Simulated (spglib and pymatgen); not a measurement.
Total pair distribution g(r) of the ideal crystal, all pairs weighted alike, broadened by a Gaussian of σ = 0.08 Å:

```
r (Å) | g(r)
      2.2 |  0.00
      2.3 | # 0.10
      2.4 | ####### 0.75
      2.5 | ############# 1.39
      2.6 | ############# 1.49
      2.7 | ############################## 3.31
      2.8 | ######################### 2.80
      2.9 | ########## 1.05
      3.0 | ######## 0.89
      3.1 | ###### 0.69
      3.2 | ### 0.34
      3.3 | # 0.11
      3.4 | # 0.10
      3.5 | #### 0.45
      3.6 | ######## 0.90
      3.7 | ############ 1.28
      3.8 | ###################### 2.38
      3.9 | ########################### 2.95
      4.0 | ################ 1.77
      4.1 | ########### 1.24
      4.2 | ########## 1.12
      4.3 | ######## 0.86
      4.4 | ####### 0.72
      4.5 | ####### 0.78
      4.6 | ###### 0.66
      4.7 | ##### 0.57
      4.8 | ##### 0.50
      4.9 | ######## 0.93
      5.0 | ########### 1.23
      5.1 | ######## 0.85
      5.2 | ###### 0.70
      5.3 | ###### 0.63
      5.4 | ######## 0.90
      5.5 | ####### 0.78
      5.6 | ## 0.26
      5.7 | ## 0.23
      5.8 | ####### 0.74
      5.9 | ########### 1.24
      6.0 | ############# 1.43
```

Pick the candidate that matches the pair distribution.
A. ErAgS2, I4₁/amd, origin choice 1 (No. 141), a = b = 5.3857 Å, c = 11.8385 Å, α = β = γ = 90.00°
B. Ag5Au3S4, P1 (No. 1), a = 4.6356 Å, b = 4.8127 Å, c = 13.6247 Å, α = 91.31°, β = 91.02°, γ = 110.53°
C. Ag3AuS2, R-3m, hexagonal axes (No. 166), a = b = 7.9111 Å, c = 8.4257 Å, α = β = 90.00°, γ = 120.00°
D. ErAgS2, P2₁ (No. 4), a = 7.6608 Å, b = 7.6619 Å, c = 12.2002 Å, α = γ = 90.00°, β = 90.09°

D, ErAgS2, P2₁ (No. 4), a = 7.6608 Å, b = 7.6619 Å, c = 12.2002 Å, α = γ = 90.00°, β = 90.09°

Other candidates: Ag3AuS2, DFT-relaxed, Materials Project mp-34460; ErAgS2, DFT-relaxed, Materials Project mp-36029; Ag5Au3S4, DFT-relaxed, Materials Project mp-1247859.

Coordinates from mp-1197880 of the Materials Project (computed, not measured). By spglib and pymatgen, symprec 0.01 Å.
